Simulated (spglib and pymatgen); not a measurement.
Space group P6₃/mcm (No. 193); a = 9.849 Å, b = 9.849 Å, c = 6.980 Å, α = 90.00°, β = 90.00°, γ = 120.00°

```tsv
atom	site	symmetry	x	y	z
La	6g	m2m	0.2734	0.2734	0.2500
La	4d	3.2	0.3333	0.6667	0.0000
Ag	2b	-3.m	0.0000	0.0000	0.0000
Pb	6g	m2m	0.6229	0.6229	0.2500
```

Q: Generate every atomic position in the conventional cell.

A: 18 atoms, in fractional coordinates:

```
atom       x       y       z
----  ------  ------  ------
La    0.0000  0.2734  0.7500
La    0.0000  0.7266  0.2500
La    0.2734  0.0000  0.7500
La    0.2734  0.2734  0.2500
La    0.7266  0.0000  0.2500
La    0.7266  0.7266  0.7500
La    0.3333  0.6667  0.0000
La    0.3333  0.6667  0.5000
La    0.6667  0.3333  0.0000
La    0.6667  0.3333  0.5000
Ag    0.0000  0.0000  0.0000
Ag    0.0000  0.0000  0.5000
Pb    0.0000  0.3771  0.2500
Pb    0.0000  0.6229  0.7500
Pb    0.3771  0.0000  0.2500
Pb    0.3771  0.3771  0.7500
Pb    0.6229  0.0000  0.7500
Pb    0.6229  0.6229  0.2500
```

The structure is the DFT-relaxed one (GGA, GGA+U or r2SCAN) of Materials Project entry mp-1106117. By spglib and pymatgen, symprec 0.01 Å.
